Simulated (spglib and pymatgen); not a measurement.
# Sm(GePd)2 in I4/mmm

```cif
data_Ge4Pd4Sm2
_chemical_formula_sum 'Sm2 Ge4 Pd4'
_space_group_name_H-M_alt 'I4/mmm'
_space_group_IT_number 139
_space_group_name_Hall '-I 4 2'
_cell_length_a 4.29441
_cell_length_b 4.29441
_cell_length_c 10.09108
_cell_angle_alpha 90.000
_cell_angle_beta 90.000
_cell_angle_gamma 90.000
loop_
_atom_site_label
_atom_site_type_symbol
_atom_site_symmetry_multiplicity
_atom_site_Wyckoff_symbol
_atom_site_fract_x
_atom_site_fract_y
_atom_site_fract_z
_atom_site_occupancy
Sm1 Sm 2 a 0.00000 0.00000 0.00000 1
Ge1 Ge 4 e 0.00000 0.00000 0.37854 1
Pd1 Pd 4 d 0.00000 0.50000 0.25000 1
```

Question: Describe the stacking of atomic layers parallel to (001) and the surface mesh of an ideal cut.

Answer: Surface mesh 4.294 Å × 4.294 Å, angle 90.0°, area 18.44 Å². The stacking repeats (up to a lateral shift) every 5.046 Å. Layers (atoms within 0.1 Å grouped), per mesh:

```json
[
 {"layer": "1", "height (Å)": "0.00", "atoms": "Pd2", "gap to next (Å)": "1.30"},
 {"layer": "2", "height (Å)": "1.30", "atoms": "Ge", "gap to next (Å)": "1.23"},
 {"layer": "3", "height (Å)": "2.52", "atoms": "Sm", "gap to next (Å)": "1.23"},
 {"layer": "4", "height (Å)": "3.75", "atoms": "Ge", "gap to next (Å)": "1.30"}
]
```

Structure: Materials Project mp-31491, relaxed with DFT. Worked out with spglib and pymatgen to 0.01 Å.
